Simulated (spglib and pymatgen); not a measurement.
## Cs₂ScInF₆: one structure

A powder of Cs2ScInF6 is cubic.

Simulated powder pattern, Cu Kα, λ = 1.54184 Å (kinematic, ideal powder, no thermal factors, no anomalous dispersion; the 18 strongest lines at most, above 1 %, up to 2θ = 90°):

| 2θ (°) | I/Imax (%) |
|---|---|
| 16.20 | 2.6 |
| 18.72 | 1.9 |
| 26.60 | 100 |
| 31.30 | 5.4 |
| 32.73 | 11 |
| 37.97 | 35 |
| 41.52 | 4.9 |
| 42.65 | 1.8 |
| 46.96 | 39 |
| 49.99 | 1.6 |
| 54.78 | 22 |
| 61.91 | 20 |
| 65.29 | 2.9 |
| 68.59 | 6.7 |
| 74.97 | 22 |
| 77.32 | 1.8 |
| 81.17 | 3.1 |
| 87.27 | 11 |

### Question
Index the lines and give the lattice centring and cell parameters.

### Answer
With 1/d² = (h² + k² + l²)/a², the values of sin²θ stand in the ratios 3 : 4 : 8 : 11 : 12 : 16 : 19 : 20 : 24 : 27 : 32 : 40 : 44 : 48 : 56 : 59 : 64 : 72. Centring F, a = 9.480 Å, b = 9.480 Å, c = 9.480 Å, α = 90.00°, β = 90.00°, γ = 90.00°. Lines: 16.20° (111), 18.72° (200), 26.60° (220), 31.30° (311), 32.73° (222), 37.97° (400), 41.52° (331), 42.65° (420), 46.96° (422), 49.99° (333)+(511), 54.78° (440), 61.91° (620), 65.29° (622), 68.59° (444), 74.97° (642), 77.32° (731)+(553), 81.17° (800), 87.27° (822)+(660). The structure behind the pattern has space group Fm-3m (No. 225); the lines alone need not fix it.

Structure: Materials Project mp-1113138, relaxed with DFT. Worked out with spglib and pymatgen to 0.01 Å.
